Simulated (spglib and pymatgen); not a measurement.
# PtAu in R-3m

Space group R-3m, hexagonal axes (No. 166); a = 2.8193 Å, b = 2.8193 Å, c = 14.2602 Å, α = 90.00°, β = 90.00°, γ = 120.00°

| atom | site | symmetry | x | y | z |
|---|---|---|---|---|---|
| Pt | 3b | -3m | 0.0000 | 0.0000 | 0.5000 |
| Au | 3a | -3m | 0.0000 | 0.0000 | 0.0000 |

The cell is strained by +2 % along [010]; perpendicular directions and fractional coordinates are kept.

**Question.** What space group results, and how do the sites split?

**Answer.** Monoclinic, point group 2/m (order 4, from 12), Pearson symbol mS4. Sites in one of the equivalent settings:

Space group C2/m (No. 12); a = 4.8832 Å, b = 2.8757 Å, c = 5.0244 Å, α = γ = 90.00°, β = 108.90°

```tsv
atom	site	symmetry	x	y	z
Pt	2d	2/m	0.0000	0.5000	0.5000
Au	2a	2/m	0.0000	0.0000	0.0000
```

Structure: Materials Project mp-1219709, relaxed with DFT. Worked out with spglib and pymatgen to 0.01 Å.
